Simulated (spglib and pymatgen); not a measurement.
# Ga$_{2}$FeSe$_{4}$ in P-42m

Space group P-42m (No. 111); a = b = 5.5165 Å, c = 5.7449 Å, α = β = γ = 90.00°

```json
[
 {"atom": "Ga", "site": "2f", "symmetry": "222.", "x": "0.0000", "y": "0.5000", "z": "0.5000"},
 {"atom": "Fe", "site": "1a", "symmetry": "-42m", "x": "0.0000", "y": "0.0000", "z": "0.0000"},
 {"atom": "Se", "site": "4n", "symmetry": "..m", "x": "0.2588", "y": "0.2588", "z": "0.2374"}
]
```

In the conventional cell, repeated periodically, the Ga atom at (0.0000, 0.5000, 0.5000) of the first cell is removed; no atom relaxes.

Question: Give the symmetry of the changed crystal and its independent sites.

Answer: Orthorhombic, point group 222 (order 4, from 8), Pearson symbol oP6. Geometry alone; nothing is said of energy. Sites in one of the equivalent settings:

Space group P222 (No. 16); a = 5.5165 Å, b = 5.5165 Å, c = 5.7449 Å, α = 90.00°, β = 90.00°, γ = 90.00°

```csv
atom,site,symmetry,x,y,z
Ga,1f,222,0.5000,0.0000,0.5000
Fe,1a,222,0.0000,0.0000,0.0000
Se,4u,1,0.2588,0.2588,0.2374
```

Coordinates from mp-1078053 of the Materials Project (computed, not measured). Worked out with spglib and pymatgen to 0.01 Å.
